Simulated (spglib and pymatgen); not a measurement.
Simulated powder pattern, Cu Kα1, λ = 1.54056 Å (kinematic, ideal powder, no thermal factors, no anomalous dispersion; the 14 strongest lines at most, above 1 %, up to 2θ = 90°):

| 2θ (°) | I/Imax (%) |
|---|---|
| 19.80 | 100 |
| 28.15 | 30 |
| 34.66 | 6.2 |
| 40.23 | 5.1 |
| 45.23 | 35 |
| 54.13 | 12 |
| 58.21 | 6.1 |
| 62.11 | 15 |
| 65.89 | 6.9 |
| 69.55 | 5.2 |
| 73.13 | 1.3 |
| 76.64 | 13 |
| 86.92 | 2.9 |

Pick the candidate that matches the pattern.
A) MoF6, Im-3m (No. 229), a = b = c = 6.3347 Å, α = β = γ = 90.00°
B) Ge2Mo, I4/mmm (No. 139), a = b = 3.3202 Å, c = 8.1864 Å, α = β = γ = 90.00°
C) MoP, P-6m2 (No. 187), a = b = 3.2348 Å, c = 3.1823 Å, α = β = 90.00°, γ = 120.00°
D) KF, Fm-3m (No. 225), a = b = c = 5.3088 Å, α = β = γ = 90.00°

A, MoF6, Im-3m (No. 229), a = b = c = 6.3347 Å, α = β = γ = 90.00°

Other candidates: KF, DFT-relaxed, Materials Project mp-463; Ge2Mo, DFT-relaxed, Materials Project mp-10201; MoP, DFT-relaxed, Materials Project mp-219.

Structure: Materials Project mp-558836, relaxed with DFT. Analysis: spglib and pymatgen, 0.01 Å.
